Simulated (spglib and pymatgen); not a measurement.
Space group P2₁/c (No. 14); a = 6.7019 Å, b = 8.8981 Å, c = 7.0018 Å, α = 90.00°, β = 93.76°, γ = 90.00°

```json
[
 {"atom": "B", "site": "4e", "symmetry": "1", "x": "0.5266", "y": "0.2137", "z": "0.2415"},
 {"atom": "B", "site": "4e", "symmetry": "1", "x": "0.8356", "y": "0.1631", "z": "0.1009"},
 {"atom": "B", "site": "4e", "symmetry": "1", "x": "0.3301", "y": "0.4582", "z": "0.2320"},
 {"atom": "H", "site": "4e", "symmetry": "1", "x": "0.1293", "y": "0.3617", "z": "0.0118"},
 {"atom": "H", "site": "4e", "symmetry": "1", "x": "0.0723", "y": "0.3699", "z": "0.4545"},
 {"atom": "H", "site": "4e", "symmetry": "1", "x": "0.3203", "y": "0.0484", "z": "0.4248"},
 {"atom": "O", "site": "4e", "symmetry": "1", "x": "0.3840", "y": "0.3095", "z": "0.2929"},
 {"atom": "O", "site": "4e", "symmetry": "1", "x": "0.5061", "y": "0.0636", "z": "0.2848"},
 {"atom": "O", "site": "4e", "symmetry": "1", "x": "0.6912", "y": "0.2631", "z": "0.1499"},
 {"atom": "O", "site": "4e", "symmetry": "1", "x": "0.8198", "y": "0.0141", "z": "0.1443"},
 {"atom": "O", "site": "4e", "symmetry": "1", "x": "0.9921", "y": "0.2141", "z": "0.0031"},
 {"atom": "O", "site": "4e", "symmetry": "1", "x": "0.2239", "y": "0.4490", "z": "0.0284"}
]
```

List all atoms of the conventional cell.

48 atoms, in fractional coordinates:

```
atom       x       y       z
----  ------  ------  ------
B     0.4734  0.7137  0.2585
B     0.4734  0.7863  0.7585
B     0.5266  0.2137  0.2415
B     0.5266  0.2863  0.7415
B     0.1644  0.6631  0.3991
B     0.1644  0.8369  0.8991
B     0.8356  0.1631  0.1009
B     0.8356  0.3369  0.6009
B     0.3301  0.0418  0.7320
B     0.3301  0.4582  0.2320
B     0.6699  0.5418  0.7680
B     0.6699  0.9582  0.2680
H     0.1293  0.1383  0.5118
H     0.1293  0.3617  0.0118
H     0.8707  0.6383  0.9882
H     0.8707  0.8617  0.4882
H     0.0723  0.1301  0.9545
H     0.0723  0.3699  0.4545
H     0.9277  0.6301  0.5455
H     0.9277  0.8699  0.0455
H     0.3203  0.0484  0.4248
H     0.3203  0.4516  0.9248
H     0.6797  0.5484  0.0752
H     0.6797  0.9516  0.5752
O     0.3840  0.1905  0.7929
O     0.3840  0.3095  0.2929
O     0.6160  0.6905  0.7071
O     0.6160  0.8095  0.2071
O     0.4939  0.5636  0.2152
O     0.4939  0.9364  0.7152
O     0.5061  0.0636  0.2848
O     0.5061  0.4364  0.7848
O     0.3088  0.7369  0.8501
O     0.3088  0.7631  0.3501
O     0.6912  0.2369  0.6499
O     0.6912  0.2631  0.1499
O     0.1802  0.5141  0.3557
O     0.1802  0.9859  0.8557
O     0.8198  0.0141  0.1443
O     0.8198  0.4859  0.6443
O     0.0079  0.7141  0.4969
O     0.0079  0.7859  0.9969
O     0.9921  0.2141  0.0031
O     0.9921  0.2859  0.5031
O     0.2239  0.0510  0.5284
O     0.2239  0.4490  0.0284
O     0.7761  0.5510  0.9716
O     0.7761  0.9490  0.4716
```

Structure: Materials Project mp-1198592, relaxed with DFT. Analysis: spglib and pymatgen, 0.01 Å.
